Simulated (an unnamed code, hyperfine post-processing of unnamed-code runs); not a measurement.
**Hyperfine shifts in MgMn2O3 from spin-polarised DFT**

Wanted: contact shifts and dipolar anisotropies of 25Mg and 17O in paramagnetic MgMn2O3 at 320 K.

Calculated with the unnamed code; DFT, PBEsol+U, plane-wave PAW, default files (PAW set soft_2), collinear spin, scalar-relativistic.

**1. Starting point**

It takes space group C2/m (No. 12, monoclinic). Conventional cell: a = 5.261 Å, b = 3.082 Å, c = 7.608 Å, α = 90.00°, β = 90.42°, γ = 90.00°. Nearest to Mn lie 6 O at 2.20 to 2.21 Å. Mg has 6 O at 2.11 to 2.12 Å nearest. Nearest to O lie 3 Mg at 2.11 to 2.12 Å and 3 Mn at 2.20 to 2.21 Å. O has 6 Mn at 2.20 Å nearest. Farther neighbours and most contacts between anions are not listed.

The cell is a computed entry of the Materials Project; it need not be the form that is stable at ambient conditions. The atoms were relaxed beforehand at this level of theory at fixed cell, with all moments parallel.

**2. All moments parallel**

With all Mn moments parallel, the spin density at each nucleus is that of the fully magnetised paramagnet. A Hubbard U holds the open shell closer to the ion than the plain functional does, which changes how much spin reaches the ligands.

input.yaml

```yaml
crystal:
  lattice:
    - [2.6302806504, -1.5412393772, 0.0]
    - [2.6302806504, 1.5412393772, 0.0]
    - [-0.0564304002, 0.0, 7.6082034945]
  atoms:
    - { symbol: Mn, position: [0.8340005624, 0.8340005624, 0.827611501], spin: 5.0 }
    - { symbol: Mn, position: [0.1659994376, 0.1659994376, 0.172388499], spin: 5.0 }
    - { symbol: Mg, position: [0.5, 0.5, 0.5] }
    - { symbol: O, position: [0.832713607, 0.832713607, 0.3463722583] }
    - { symbol: O, position: [0.167286393, 0.167286393, 0.6536277417] }
    - { symbol: O, position: [0.5, 0.5, 0.0] }
magnetization:
  spin_polarized: true
kpoints:
  mp_grid: { grid: [9, 9, 3] }
scf:
  lower_state_search: "off"
  occupations: { method: fermi_dirac, width: 0.02 }
hamiltonian:
  xc: pbesol
  hubbard: [{ species: Mn, l: d, u_eff: 3.9 }]
output:
  efg:
    contact_densities: true
    quadrupole_moments_barn: { Mn: 0.33, Mg: 0.1994, O: -0.02558 }
  forces: false
  write_density: true
  write_potential: true
  elf: true
  volumetric_format: npy
```

Started as:

```console
dft run input.yaml --threads 4 --pin off --max-ram 8192MiB --backend cpu --events-out ev --progress --plain --runs-dir out
```

Numbers of over 12 decimals in the logs are rounded to 6 here.

Log:

```text
[a pick of lines, long numbers rounded; other set-up, energy and force rows are left out]
Functional definition: PBEsol
Crystal: 6 atoms, lattice volume = 61.686 Å³
Basis set: ecut = 420 eV, 1209 PW (Γ)
Symmetry: 4 space group operations
Magnetic group: BNS 12.58 (UNI 65), of the structure as read, at distance tolerance 4.0e-5 Å
k-points: 70 of 243
Functional: x = pbesol(κ = 0.804, μ = 0.123457), c = pbesol(β = 0.046)
SCF iter   1: F=—  HF=-11336.368909 eV  |F-HF|=—  |Δ(HF+E_count)|=         —  Δρ=8.61e-2 (↑8.61e-2 ↓8.27e-2)  dr2=1.43e1  dr2_m=3.05e-1  M=10.000 μB ∫|m|=10.000 μB  β_m=0.30  ethr=3.10e-3  ⟨swp⟩=5.4  Hψ=19692  notcnv=0
preconditioner: auto → Resta (q_TF=auto, 2.700 Å⁻¹)  ε∞=5.6  [insulator: Δε(μ)=0.370 eV  Ē_g=12.792 eV  σ=0.020 eV  W_gap=1.00  n_scr=24 (ndim 8)  ℏωp=27.6 eV  f_vac=0.000  D(μ)=0.00/eV (n_scr^D=0)  ε∞_Penn≈5.6]
SCF iter   2: F=—  HF=-11333.579219 eV  |F-HF|=—  |Δ(HF+E_count)|=    2.79e0  Δρ=3.73e-2 (↑3.73e-2 ↓2.71e-2)  dr2=2.20e0  dr2_m=7.25e-2  M=10.000 μB ∫|m|=10.000 μB  β_m=0.30  ethr=3.10e-3  ⟨swp⟩=2.9  Hψ=12597  notcnv=0  defer=520
SCF iter   3: F=—  HF=-11333.228890 eV  |F-HF|=—  |Δ(HF+E_count)|=   3.50e-1  Δρ=2.06e-2 (↑2.06e-2 ↓1.72e-2)  dr2=8.09e-1  dr2_m=2.08e-2  M=10.000 μB ∫|m|=10.000 μB  β_m=0.50  ethr=3.10e-3  ⟨swp⟩=2.1  Hψ=7090  notcnv=0  defer=520
SCF iter   4: F=—  HF=-11333.077813 eV  |F-HF|=—  |Δ(HF+E_count)|=   1.51e-1  Δρ=7.23e-3 (↑5.78e-3 ↓7.23e-3)  dr2=7.86e-2  dr2_m=2.68e-3  M=10.000 μB ∫|m|=10.000 μB  β_m=0.60  ethr=1.40e-3  ⟨swp⟩=3.4  Hψ=9990  notcnv=0  defer=520
SCF iter   5: F=—  HF=-11333.087673 eV  |F-HF|=—  |Δ(HF+E_count)|=   9.86e-3  Δρ=3.04e-3 (↑3.04e-3 ↓2.08e-3)  dr2=8.62e-3  dr2_m=7.02e-4  M=10.000 μB ∫|m|=10.000 μB  β_m=0.76  ethr=1.36e-4  ⟨swp⟩=2.5  Hψ=9508  notcnv=0  defer=492
SCF iter   6: F=—  HF=-11333.090986 eV  |F-HF|=—  |Δ(HF+E_count)|=   3.31e-3  Δρ=1.03e-3 (↑1.03e-3 ↓7.27e-4)  dr2=9.03e-4  dr2_m=3.06e-5  M=10.000 μB ∫|m|=10.000 μB  β_m=0.75  ethr=1.49e-5  ⟨swp⟩=2.0  Hψ=8431  notcnv=0  defer=492
SCF iter   7: F=—  HF=-11333.090957 eV  |F-HF|=—  |Δ(HF+E_count)|=   2.96e-5  Δρ=3.10e-4 (↑3.10e-4 ↓2.04e-4)  dr2=7.27e-5  dr2_m=1.62e-5  M=10.000 μB ∫|m|=10.000 μB  β_m=0.87  ethr=1.56e-6  ⟨swp⟩=2.2  Hψ=9959  notcnv=0  defer=492
SCF iter   8: F=—  HF=-11333.090994 eV  |F-HF|=—  |Δ(HF+E_count)|=   3.69e-5  Δρ=1.57e-4 (↑1.57e-4 ↓1.49e-4)  dr2=3.96e-5  dr2_m=8.31e-7  M=10.000 μB ∫|m|=10.000 μB  β_m=0.77  ethr=1.25e-7  ⟨swp⟩=2.0  Hψ=7712  notcnv=0  defer=492
SCF iter   9: F=—  HF=-11333.090988 eV  |F-HF|=—  |Δ(HF+E_count)|=   5.60e-6  Δρ=3.38e-5 (↑3.38e-5 ↓2.17e-5)  dr2=5.02e-7  dr2_m=2.92e-7  M=10.000 μB ∫|m|=10.000 μB  β_m=0.75  ethr=6.83e-8  ⟨swp⟩=2.0  Hψ=7438  notcnv=0  defer=492
iter 10 met the thresholds in force, and the SCF goes on: an eigenvalue changes by 0.10 meV, over its tolerance of 0.06 meV (output.eigenvalues, Limitations)
SCF iter  10: F=-11333.090988 eV  HF=-11333.090988 eV  |F-HF|=3.30e-8  |Δ(HF+E_count)|=   7.27e-8  Δρ=9.63e-6 (↑9.63e-6 ↓8.18e-6)  dr2=4.59e-8  dr2_m=2.94e-8  M=10.000 μB ∫|m|=10.000 μB  β_m=0.88  ethr=1.72e-10  ⟨swp⟩=8.7  Hψ=23171  notcnv=0
SCF iter  11: F=-11333.090988 eV  HF=-11333.090988 eV  |F-HF|=6.54e-9  |Δ(HF+E_count)|=   4.49e-8  Δρ=2.75e-6 (↑2.75e-6 ↓1.50e-6)  dr2=8.39e-9  dr2_m=3.77e-10  M=10.000 μB ∫|m|=10.000 μB  ethr=7.92e-11  ⟨swp⟩=1.5  Hψ=14932  notcnv=0
SCF 1 converged in 11 iterations: F = -11333.090988 eV  dr2 = 8.39e-9
SCF converged after 11 iterations
an eigenvalue changed by more than its tolerance at an iteration that met the thresholds in force, so the SCF went on 1 time: the last check found none over its tolerance
Magnetization: 10.0000 μB (34.0000 up, 24.0000 down)
Absolute magnetization: 10.0001 μB (∫|ρ↑−ρ↓|, with the PAW one-centre terms)
Per-site moments (μB) at R_I (Å): [(4.229045, 0.907622), (4.229045, 0.907622), (0.00668489, 0.871147), (0.104885, 0.871147), (0.104885, 0.871147), (0.187482, 0.907622)]
Free energy (F): -11333.090988 eV
Fermi energy:    12.395887 eV
--- PAW observables at the nuclei: V_zz in 10²¹ V/m², potentials from the cell's mean, atoms counted from 1 ---
  atom   1  Mn V_zz =    -0.847299   η = 0.3937   by run symmetry: allowed   C_q = -6.7609 MHz
            electrostatic potential = -3031.200606 V   contact ρ = 87575.506102 e/Å³   contact ρ_s (e/Å³): all electrons -3.901415, valence +5.974375
  atom   2  Mn V_zz =    -0.847299   η = 0.3937   by run symmetry: allowed   C_q = -6.7609 MHz
            electrostatic potential = -3031.200606 V   contact ρ = 87575.506102 e/Å³   contact ρ_s (e/Å³): all electrons -3.901415, valence +5.974375
  atom   3  Mg V_zz =    +0.369491   η = 0.0468   by run symmetry: allowed   C_q = +1.7815 MHz
            electrostatic potential = -1106.655567 V   contact ρ = 7761.988038 e/Å³   contact ρ_s (e/Å³): all electrons +0.287370, valence +0.288030
  atom   4  O  V_zz =    -0.302745   η = 0.2916   by run symmetry: allowed   C_q = +0.1873 MHz
            electrostatic potential = -625.826096 V   contact ρ = 2142.728766 e/Å³   contact ρ_s (e/Å³): all electrons +1.252505, valence +1.405190
  atom   5  O  V_zz =    -0.302745   η = 0.2916   by run symmetry: allowed   C_q = +0.1873 MHz
            electrostatic potential = -625.826096 V   contact ρ = 2142.728766 e/Å³   contact ρ_s (e/Å³): all electrons +1.252505, valence +1.405190
  atom   6  O  V_zz =    +1.059666   η = 0.4244   by run symmetry: allowed   C_q = -0.6554 MHz
            electrostatic potential = -625.675195 V   contact ρ = 2143.877603 e/Å³   contact ρ_s (e/Å³): all electrons +2.625891, valence +2.869572
--- Band table (eV; the first three rows and the last of 140) ---
  k-point 0 ↑: bands = ["-68.7068", "-68.7048", "-61.9507", "-37.6005", "-37.5804", "-37.5790", "-37.5735", "-37.5704", "-37.5660", "-28.9253", "-28.8757", "-28.8730", "-7.2608", "-6.5348", "-6.2800", "4.5996", "5.4248", "6.0372", "6.1395", "6.9152", "6.9998", "7.8007", "7.8255", "8.1502", "8.1701", "8.1897", "9.0131", "9.4611", "9.5172", "9.6087", "10.2892", "10.3227", "11.7675", "11.7692", "12.9195", "16.3349", "16.3877", "21.3759", "22.0480", "25.4286", "25.6854"]
  k-point 1 ↑: bands = ["-68.7067", "-68.7049", "-61.9508", "-37.6005", "-37.5804", "-37.5790", "-37.5735", "-37.5704", "-37.5659", "-28.9253", "-28.8757", "-28.8730", "-7.1427", "-6.8285", "-6.0974", "4.1923", "6.0140", "6.1161", "6.2264", "6.9671", "7.0528", "7.8195", "7.8409", "7.8969", "8.1441", "8.1838", "9.0145", "9.0678", "9.3139", "9.3965", "10.5173", "10.5569", "11.7013", "11.7042", "13.7214", "15.3118", "16.7216", "21.3224", "22.8482", "25.0917", "25.2206"]
  k-point 2 ↑: bands = ["-68.7059", "-68.7039", "-61.9503", "-37.5994", "-37.5854", "-37.5830", "-37.5785", "-37.5753", "-37.5655", "-28.9242", "-28.8801", "-28.8758", "-7.1525", "-6.5065", "-6.2350", "4.7370", "5.3234", "6.1548", "6.2270", "6.7033", "7.0279", "7.4916", "7.6620", "8.1007", "8.1977", "8.2302", "8.8102", "9.1702", "9.3587", "9.6422", "10.3216", "10.4971", "11.3047", "11.7195", "13.6991", "16.7503", "17.0786", "21.3653", "22.0047", "24.3782", "24.7789"]
  k-point 69 ↓: bands = ["-63.7394", "-63.7390", "-61.9413", "-32.7978", "-32.7879", "-32.7301", "-32.7216", "-32.7004", "-32.6890", "-28.9211", "-28.9085", "-28.8826", "-5.7471", "-5.7290", "-5.6355", "5.7264", "6.3696", "6.5231", "7.8153", "8.1371", "8.2745", "8.2903", "8.6654", "8.7362", "14.4762", "15.5802", "16.4885", "16.6496", "16.7690", "16.8262", "16.9382", "16.9698", "17.3023", "17.5827", "18.3797", "20.1714", "20.5809", "21.8373", "22.0547", "22.7494", "22.8198"]
Occupation matrices written to <dir>
```

Run time: 9.5 s. Hardware: 4 threads of Arm Neoverse V2, shared host; peak memory 0.65 GiB.

The cell holds 10.00 μB on 2 Mn, so S = 2.50. The contact field is B = (2μ₀/3) μB ρ_s, 7.769 T for 1 e/Å³, and A_iso = γB/(2πS) sums over all ions. The valence part leaves out the polarisation of the shells that the files keep in the core (H has none; for Li and Na most or all inner electrons count as valence):

```csv
site,atom,atoms in cell,links to Mn,field (T),valence part (T),A_iso (MHz)
Mg,3,1,12 Mn through links of 89° (12) and 177° (6),2.23,2.24,-2.33
O(1),4,2,bonded to 3 Mn at 2.20 Å,9.73,10.9,-22.5
O(2),6,1,bonded to 6 Mn at 2.20 Å,20.4,22.3,-47.1
```

Spin density in the ac plane of the conventional cell at fractional y = 0.500, with atoms of Mn and Mg and O within 0.2 Å of it.

Values in e/Å³, 21 rows by 15 columns, each cell a mean:
```
0.2 0.1 0.0 0.1 0.1 0.1 0.1 0.0 0.0 0.0 0.0 0.0 0.0 0.0 0.2
0.1 0.0 0.1 0.3 0.7 0.9 0.5 0.2 0.0 0.0 0.0 0.0 0.0 0.0 0.0
0.0 0.0 0.2 0.9 3.4 4.6 1.9 0.4 0.1 0.0 0.0 0.0 0.0 0.0 0.0
0.0 0.0 0.2 1.3 5.6 7.7 3.0 0.5 0.1 0.0 0.0 0.0 0.0 0.0 0.0
0.0 0.0 0.2 0.7 2.6 3.5 1.5 0.3 0.0 0.0 0.0 0.0 0.0 0.0 0.0
0.0 0.0 0.1 0.2 0.5 0.6 0.3 0.1 0.0 0.0 0.1 0.0 0.0 0.0 0.0
0.0 0.0 0.0 0.0 0.1 0.1 0.1 0.0 0.0 0.1 0.2 0.1 0.0 0.0 0.0
0.0 0.0 0.0 0.0 0.0 0.0 0.0 0.0 0.0 0.1 0.1 0.1 0.0 0.0 0.0
0.0 0.0 0.0 0.0 0.0 0.0 0.0 0.0 0.0 0.0 0.0 0.0 0.0 0.0 0.0
0.0 0.0 0.0 0.0 0.0 0.0 0.0 0.0 0.0 0.0 0.0 0.0 0.0 0.0 0.0
0.0 0.0 0.0 0.0 0.0 0.0 0.0 0.0 0.0 0.0 0.0 0.0 0.0 0.0 0.0
0.0 0.0 0.0 0.0 0.0 0.0 0.0 0.0 0.0 0.0 0.0 0.0 0.0 0.0 0.0
0.0 0.0 0.0 0.0 0.1 0.1 0.0 0.0 0.0 0.0 0.0 0.0 0.0 0.0 0.0
0.0 0.0 0.0 0.0 0.1 0.2 0.1 0.0 0.0 0.0 0.0 0.0 0.0 0.0 0.0
0.0 0.0 0.0 0.0 0.1 0.1 0.0 0.0 0.1 0.2 0.2 0.1 0.1 0.0 0.0
0.0 0.0 0.0 0.0 0.0 0.0 0.0 0.1 0.3 1.0 1.3 0.7 0.2 0.1 0.0
0.0 0.0 0.0 0.0 0.0 0.0 0.0 0.2 1.1 4.4 5.8 2.3 0.4 0.1 0.0
0.0 0.0 0.0 0.0 0.0 0.0 0.0 0.2 1.3 5.4 7.1 2.7 0.5 0.1 0.0
0.0 0.0 0.0 0.0 0.0 0.0 0.0 0.1 0.6 1.9 2.4 1.0 0.2 0.0 0.0
0.1 0.1 0.0 0.0 0.0 0.0 0.0 0.1 0.2 0.3 0.4 0.2 0.1 0.0 0.1
0.3 0.1 0.0 0.0 0.0 0.0 0.0 0.0 0.0 0.1 0.1 0.0 0.0 0.1 0.2
```
Columns run along a (5.3 Å), rows up along c (7.6 Å), edges of the conventional cell, whose origin can differ from the input's. Atoms in or near the plane, at fractional coordinates: Mn at (0.33, 0.83), Mn at (0.67, 0.17), Mg at (0.00, 0.50), O at (0.33, 0.35), O at (0.67, 0.65), O at (0.00, 0.00).

**3. One ion reversed at a time**

Above the ordering point the moments are not free: their couplings set the Weiss constant, which scales every shift. Reversing one ion measures these couplings, and shows at once how much of each shift that ion sends.

input.yaml, the sections that differ from step 2:

```yaml
crystal:
  lattice:
    - [2.6302806504, -1.5412393772, 0.0]
    - [2.6302806504, 1.5412393772, 0.0]
    - [-0.0564304002, 0.0, 7.6082034945]
  atoms:
    - { symbol: Mn, position: [0.8340005624, 0.8340005624, 0.827611501], spin: -4.2 }
    - { symbol: Mn, position: [0.1659994376, 0.1659994376, 0.172388499], spin: 4.2 }
    - { symbol: Mg, position: [0.5, 0.5, 0.5] }
    - { symbol: O, position: [0.832713607, 0.832713607, 0.3463722583] }
    - { symbol: O, position: [0.167286393, 0.167286393, 0.6536277417] }
    - { symbol: O, position: [0.5, 0.5, 0.0] }
output:
  efg:
    contact_densities: true
    quadrupole_moments_barn: { Mn: 0.33, Mg: 0.1994, O: -0.02558 }
  forces: false
# magnetization, kpoints, scf, hamiltonian: as in step 2
```

Log:

```text
[a pick of lines, long numbers rounded; other set-up, energy and force rows are left out]
[...]
atom   1  Mn V_zz =    -0.845431   η = 0.3927   by run symmetry: allowed   C_q = -6.7460 MHz
[...]
atom   2  Mn V_zz =    -0.845431   η = 0.3927   by run symmetry: allowed   C_q = -6.7460 MHz
[...]
atom   3  Mg V_zz =    +0.367310   η = 0.0473   by run symmetry: allowed   C_q = +1.7710 MHz
[...]
atom   4  O  V_zz =    -0.305673   η = 0.2876   by run symmetry: allowed   C_q = +0.1891 MHz
[...]
atom   5  O  V_zz =    -0.305673   η = 0.2876   by run symmetry: allowed   C_q = +0.1891 MHz
[...]
atom   6  O  V_zz =    +1.197402   η = 0.3874   by run symmetry: allowed   C_q = -0.7406 MHz
[...]
Occupation matrices written to <dir>
```

Elapsed: 11 s, on 4 threads; peak memory 0.59 GiB.

The parallel state has -11333.0910 eV at zero smearing. Each flip reverses one ion with all its periodic images. It gives an energy and, by half the change of the contact field, the share of that set of ions in each shift at 320 K (ppm; atoms of one site can get unlike shares):

| atom reversed | energy (eV) | change (meV) | Mg | O(1) | O(2) |
| --- | --- | --- | --- | --- | --- |
| Mn1 | -11333.1636 | -72.6 | 5470 | 3230 / 44400 | 50000 |

In mean-field theory Θ = ΔE (S + 1) / (6 S k_B): Θ = -197 K. Couplings between an ion and its own images are missing, and in this cell images lie no farther than 1.2 times the shortest distance between magnetic ions, so couplings that may matter are lost and this Θ is not relied on. Θ = 0 is used for the shifts.

**4. Cost against result**

Spin transfer to the ligands hangs on how far the functional delocalises the open shell, so other levels show how much the fields depend on it.

Contact fields (T) with all moments parallel; times on 4 threads of Arm Neoverse V2, shared host. HSE06 ran on a 6×6×2 mesh, against 9×9×3 for the first row. r2SCANh ran on a 6×6×2 mesh, against 9×9×3 for the first row. Each level takes the cutoff that its files ask for.

```
              level  moment (μB)   time    Mg  O(1)  O(2)
PBEsol +U Mn 3.9 eV        10.00  9.5 s  2.23  9.73  20.4
  r2SCAN +U Mn 2 eV        10.00   18 s  1.90  11.7  24.0
PBEsol (gap closed)         9.77  7.2 s  3.10  11.4  24.7
              HSE06        10.00   33 s  1.73  10.5  21.6
            r2SCANh        10.00   43 s  1.83  12.1  24.8
```

**5. Shifts at temperature**

The shift is δ = B · g μB (S + 1) / (3 k_B (T − Θ)) with g = 2; at 320 K and Θ = 0 K one tesla gives 4898 ppm. The anisotropy is a sum over point dipoles on the Mn ions, scaled alike; on atoms bound to Mn, spin in their own p shell adds an anisotropy that this leaves out.

```
site  nucleus  δ_iso (ppm)  with the calculated Θ  reduced anisotropy (ppm)  asymmetry
  Mg     25Mg        10900                   6770                      5520       0.00
O(1)      17O        47700                  29500                      2130       0.04
O(2)      17O        99900                  61900                     -2240       0.11
```

The reduced anisotropy is δ_zz − δ_iso, with zz the principal value farthest from δ_iso. The Weiss constant adds its own doubt: exchange couplings from semilocal functionals with a U can miss even their sign, and a Θ lower by 100 K would lower every shift by 24 %.

25Mg MAS at 9.4 T (24.5 MHz), 62.5 kHz, 320 K; contact and dipolar shift alone, no orbital or quadrupolar part; lines under 1.5 % of the strongest are left out. NMR lines, with heights relative to the strongest:

```csv
position (ppm),label,intensity
5837.2,Mg -2,4.7
8386.4,Mg -1,51
10935.5,Mg centre,100
13484.6,Mg +1,26
16033.8,Mg +2,15
18582.9,Mg +3,2.0
```

**6. What came out**

```yaml
spin_of_mn: 2.50
weiss_constant_mean_field_rough_not_used: -197 K
25mg_contact_shift_at_320_k_theta_0_k: 10900 ppm
17o_contact_shift_at_320_k_theta_0_k: 47700, 99900 ppm
```

At 320 K the Mn moments shift 25Mg on Mg by 10900 ppm, 17O on O(1) by 47700 ppm and 17O on O(2) by 99900 ppm, scaled with a pure Curie law. No measured Weiss constant is at hand, and the one from single flips is too rough to scale with, so the shifts are given for a pure Curie law; the couplings found are strong, so their size is uncertain by a factor of two or more. The calculated Θ of -197 K would multiply them by 0.62. Over the levels shown that keep the moment and carry no mark, the field at Mg runs from 1.73 T (HSE06) to 2.23 T (PBEsol +U Mn 3.9 eV). Some levels end with another total moment, so their fields belong to another state. 2 further runs of this session (trial settings, or flips that did not finish) are not shown. All this holds only well above the ordering temperature and the strongest exchange, neither of which is computed. The orbital (chemical) shift and the pseudocontact shift from g anisotropy are not included. For anions bound to the magnetic ion the point-dipole anisotropy lacks the spin in their own p orbitals, and their lines are broad and relax fast. The dipole sum is for a spherical crystallite; bulk susceptibility, which broadens real lines, and quadrupolar couplings are left out.

[Logs are printed without paths, hosts, clocks, repeated set-up lines and the standing remarks that a program may print on its own settings, such as how far it seeks lower states.]

[Hosts, paths, dates, database ids (printed as entryN), source tags and the programs' standing remarks are cut or masked in the printed files.]
